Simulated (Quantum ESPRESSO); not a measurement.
# Quadrupole interaction in K₂NaBiCl₆ (changed cell)

```
BiK2NaCl6
1.0
    0.00000     5.50327     5.33981
    5.50327     0.00000     5.33981
    5.50327     5.50327     0.00000
K Na Bi Cl
2 1 1 6
Direct
  0.75000   0.75000   0.75000
  0.25000   0.25000   0.25000
  0.50000   0.50000   0.50000
  0.00000   0.00000   0.00000
  0.75302   0.24698   0.24698
  0.24698   0.75302   0.75302
  0.24698   0.75302   0.24698
  0.75302   0.24698   0.75302
  0.25135   0.25135   0.74865
  0.74865   0.74865   0.25135
```
The cell was made here from a computed Materials Project entry: strained by -2 % along the cube axis and by +1 % across it, atoms relaxed (PBE without dispersion, pw.x of a modified build of Quantum ESPRESSO, symmetry kept). The parent is K2NaBiCl6 in Fm-3m; whether this form has been observed was not checked. Stability against distortions was not tested.

Computed: field gradients by a PBE PAW density (pw.x of Quantum ESPRESSO, JTH datasets) with the all-electron reconstruction of Petrilli and co-workers, 30 Ha, k-mesh 4×4×4 through Γ.

```tsv
site	site symmetry	Vzz (10²¹ V/m²)	η_Q	∣C_Q∣ (MHz)
K (atoms 1, 2)	-4m2	under 0.2	–	under 0.27 (³⁹K)
Na (atom 3)	4/mmm	-0.45	0.00	1.13 (²³Na)
Bi (atom 4)	4/mmm	-2.51	0.00	31.3 (²⁰⁹Bi)
Cl1 (atoms 5, 6, 7, 8)	m2m	8.98	0.06	17.7 (³⁵Cl)
Cl2 (atoms 9, 10)	4mm	8.90	0.00	17.6 (³⁵Cl)
```

Quadrupole moments taken as inputs (sizes, barn, from the tables of PySCF and pymatgen): ³⁹K 0.0585, ²³Na 0.104, ²⁰⁹Bi 0.516, ³⁵Cl 0.0817.

Convention: |Vzz| is the largest principal value, η_Q = (Vxx − Vyy)/Vzz, |C_Q| = |eQVzz/h|. Cores are frozen. Against all-electron runs on small test molecules, this scheme's |Vzz| missed by −3 to −9 % on Cl. Na, Bi had no test against all-electron runs. Spin–orbit coupling is left out, a limit on Bi. The structure is static (0 K, no zero-point motion).
